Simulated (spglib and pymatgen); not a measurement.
Simulated powder pattern, Cu Kα1, λ = 1.54056 Å (kinematic, ideal powder, no thermal factors, no anomalous dispersion; the 14 strongest lines at most, above 1 %, up to 2θ = 90°):

```json
[
 {"2θ (°)": "24.72", "I/Imax (%)": "24"},
 {"2θ (°)": "32.09", "I/Imax (%)": "40"},
 {"2θ (°)": "35.25", "I/Imax (%)": "49"},
 {"2θ (°)": "38.17", "I/Imax (%)": "25"},
 {"2θ (°)": "40.92", "I/Imax (%)": "28"},
 {"2θ (°)": "43.53", "I/Imax (%)": "100"},
 {"2θ (°)": "57.20", "I/Imax (%)": "22"},
 {"2θ (°)": "59.26", "I/Imax (%)": "9.4"},
 {"2θ (°)": "61.27", "I/Imax (%)": "13"},
 {"2θ (°)": "63.25", "I/Imax (%)": "7.8"},
 {"2θ (°)": "65.20", "I/Imax (%)": "17"},
 {"2θ (°)": "70.86", "I/Imax (%)": "20"},
 {"2θ (°)": "79.92", "I/Imax (%)": "28"},
 {"2θ (°)": "83.45", "I/Imax (%)": "8.2"}
]
```

Question: Which structure gives this pattern?
A) Tm6Ni2Sn, Immm (No. 71), a = 9.2466 Å, b = 9.4705 Å, c = 10.0083 Å, α = β = γ = 90.00°
B) Tm6GaNi2, Immm (No. 71), a = 9.1120 Å, b = 9.3905 Å, c = 9.6895 Å, α = β = γ = 90.00°
C) Tm3(GaNi3)2, Im-3m (No. 229), a = b = c = 8.8137 Å, α = β = γ = 90.00°
D) TmGa2Ni3, P6/mmm (No. 191), a = b = 8.8833 Å, c = 3.8858 Å, α = β = 90.00°, γ = 120.00°

Answer: C, Tm3(GaNi3)2, Im-3m (No. 229), a = b = c = 8.8137 Å, α = β = γ = 90.00°

Other candidates: Tm6GaNi2, DFT-relaxed, Materials Project mp-1188961; Tm6Ni2Sn, DFT-relaxed, Materials Project mp-1188573; TmGa2Ni3, DFT-relaxed, Materials Project mp-1106118.

Coordinates from mp-1192294 of the Materials Project (computed, not measured). (spglib and pymatgen; tolerance 0.01 Å.)
